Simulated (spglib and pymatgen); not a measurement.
```cif
data_Co20P12Sm4
_chemical_formula_sum 'Sm4 Co20 P12'
_space_group_name_H-M_alt 'Pnma'
_space_group_IT_number 62
_space_group_name_Hall '-P 2ac 2n'
_cell_length_a 11.71261
_cell_length_b 3.67441
_cell_length_c 10.26545
_cell_angle_alpha 90.000
_cell_angle_beta 90.000
_cell_angle_gamma 90.000
loop_
_space_group_symop_operation_xyz
  'x, y, z'
  '-x, -y, -z'
  '-x+1/2, -y, z+1/2'
  'x+1/2, y, -z+1/2'
  'x+1/2, -y+1/2, -z+1/2'
  '-x+1/2, y+1/2, z+1/2'
  '-x, y+1/2, -z'
  'x, -y+1/2, z'
loop_
_atom_site_label
_atom_site_type_symbol
_atom_site_symmetry_multiplicity
_atom_site_Wyckoff_symbol
_atom_site_fract_x
_atom_site_fract_y
_atom_site_fract_z
_atom_site_occupancy
Sm1 Sm 4 c 0.20080 0.25000 0.91740 1
Co1 Co 4 c 0.01180 0.75000 0.29050 1
Co2 Co 4 c 0.48870 0.25000 0.40440 1
Co3 Co 4 c 0.17480 0.25000 0.22100 1
Co4 Co 4 c 0.19740 0.25000 0.61720 1
Co5 Co 4 c 0.43380 0.25000 0.03230 1
P1 P 4 c 0.11220 0.25000 0.41940 1
P2 P 4 c 0.36670 0.25000 0.22560 1
P3 P 4 c 0.10640 0.75000 0.10410 1
```

**Question.** Decompose the zone-centre vibrations into irreducible representations and say which are IR or Raman active.

**Answer.** Point group mmm, 36 atoms in the primitive cell, 108 modes. Γ = 18Ag + 9B1g + 18B2g + 9B3g + 9Au + 18B1u + 9B2u + 18B3u. Acoustic: B1u + B2u + B3u. IR active: 17B1u + 8B2u + 17B3u. Raman active: 18Ag + 9B1g + 18B2g + 9B3g. Silent: 9Au. (Labels as in phonopy's character tables, standard setting.)

Structure: Materials Project mp-1201674, relaxed with DFT. Analysis: spglib and pymatgen, 0.01 Å.
